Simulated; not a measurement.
Starting geometry of a relaxation: [C4]+, start arrangement: tetrahedron.

```xyz
4

C      0.0000     0.0000     0.9052
C      0.8603     0.0000    -0.3017
C     -0.4301     0.7450    -0.3017
C     -0.4301    -0.7450    -0.3017
```
Charge +1, spin multiplicity 2.

Calculation: PBE-D3(BJ)/def2-TZVP, unrestricted as run.

After 13 energy evaluations the energy has fallen by 548.0 kJ/mol and the atoms rearrange to a network that is planar, 5 bonds (2 C with 2 neighbours, 2 C with 3 neighbours). Against the start: No longer counted as bonds: C3–C4 (1.49 → 2.34 Å). The end point (D2h): minimum.

Final geometry:
Bonds (Å): C1–C2 1.691, C1–C3 1.443, C1–C4 1.443, C2–C3 1.443, C2–C4 1.443; angles (°): C2–C1–C3 54.1, C2–C1–C4 54.1, C3–C1–C4 108.3, C1–C2–C3 54.1, C1–C2–C4 54.1, C3–C2–C4 108.3, C1–C3–C2 71.7, C1–C4–C2 71.7.

At the end point <S²> = 0.75. The multiplicity was held at 2; other spin states were not compared, and one may lie lower. Bonds are judged by distance (1.2 times the sum of covalent radii, 1.32 for bridging hydrogen, 1.5 where pieces are held stiffly; atoms across a flat four-ring of two O, N, S or halogen bridges, and doubly bridged s-block atoms, are not joined).
